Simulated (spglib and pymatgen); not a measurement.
CeCO₃F: one structure

Space group P-62c (No. 190); a = b = 7.161 Å, c = 9.861 Å, α = β = 90.00°, γ = 120.00°

```
atom  site  symmetry       x       y       z
----  ----  --------  ------  ------  ------
Ce      6g       .2.  0.0000  0.3404  0.0000
C       6h       m..  0.3248  0.2916  0.2500
O       6h       m..  0.3198  0.1084  0.2500
O      12i         1  0.3272  0.3821  0.1355
F       4f       3..  0.6667  0.3333  0.0491
F       2a       32.  0.0000  0.0000  0.0000
```

Problem. List the spots of the zero-order Laue zone for the beam along [112].

Solution. one of each Friedel pair, out to 0.77 1/Å (kinematic intensities, thin crystal, no double diffraction; above 0.5 % of the strongest):

| hkl | g (1/Å) | d (Å) | I (%) |
|---|---|---|---|
| 3 -1 -1 | 0.439 | 2.280 | 1.8 |
| 1 -3 1 | 0.439 | 2.280 | 1.8 |
| 3 -3 0 | 0.484 | 2.067 | 100 |
| 2 2 -2 | 0.594 | 1.683 | 27 |
| 3 1 -2 | 0.616 | 1.624 | 0.6 |
| 1 3 -2 | 0.616 | 1.624 | 0.6 |
| 4 -4 0 | 0.645 | 1.550 | 1.3 |
| 5 -1 -2 | 0.766 | 1.305 | 17 |
| 1 -5 2 | 0.766 | 1.305 | 17 |

The structure is the DFT-relaxed one (GGA, GGA+U or r2SCAN) of Materials Project entry mp-20288. By spglib and pymatgen, symprec 0.01 Å.
